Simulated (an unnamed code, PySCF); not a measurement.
F3Si, SMILES F[Si](F)F (connectivity only; charge and spin as stated), charge +1, multiplicity 1. Atoms are numbered in the order given.

```xyz
4

F      1.5249     0.0000     0.0000
Si     0.0000     0.0000     0.0000
F     -0.7624     1.3205     0.0000
F     -0.7624    -1.3205     0.0000
```
Charge +1, spin multiplicity 1.

Geometry optimised at TPSSh-D3(BJ)/def2-TZVP. The spin state was assumed, not searched. The isomer is the one that the SMILES or the coordinates give; other isomers of the formula were not compared.

Two levels are set side by side: PBE-D3(BJ)/def2-TZVP (unnamed code) and TPSSh-D3(BJ)/def2-TZVP (PySCF). Each level has its own optimised geometry; the coordinates shown are those of the second. Frequencies come from the Hessian of PySCF at each geometry. Differences are taken from unrounded values.

```
quantity                            TPSSh-D3(BJ)
----------------------------------  ------------
mean bond length (Å)                       1.525
bond F1–Si2 (Å)                            1.525
bond Si2–F3 (Å)                            1.525
bond Si2–F4 (Å)                            1.525
highest harmonic wavenumber (cm⁻¹)          1182
mean harmonic wavenumber (cm⁻¹)              692
zero-point energy (kcal/mol)                5.94
```

Question: What does PBE-D3(BJ) give, and how far is it from TPSSh-D3(BJ)? (The exact figures need the calculation; the answer reports its results.)

Answer: 
| quantity | PBE-D3(BJ) | PBE-D3(BJ) minus TPSSh-D3(BJ) |
|---|---|---|
| mean bond length (Å) | 1.536 | 0.012 |
| bond F1–Si2 (Å) | 1.536 | 0.012 |
| bond Si2–F3 (Å) | 1.536 | 0.012 |
| bond Si2–F4 (Å) | 1.536 | 0.012 |
| highest harmonic wavenumber (cm⁻¹) | 1145 | -36 |
| mean harmonic wavenumber (cm⁻¹) | 671 | -21 |
| zero-point energy (kcal/mol) | 5.76 | -0.18 |

Exact exchange shortens and stiffens bonds; PBE has none. Differences between two approximate levels are no errors against the true value.
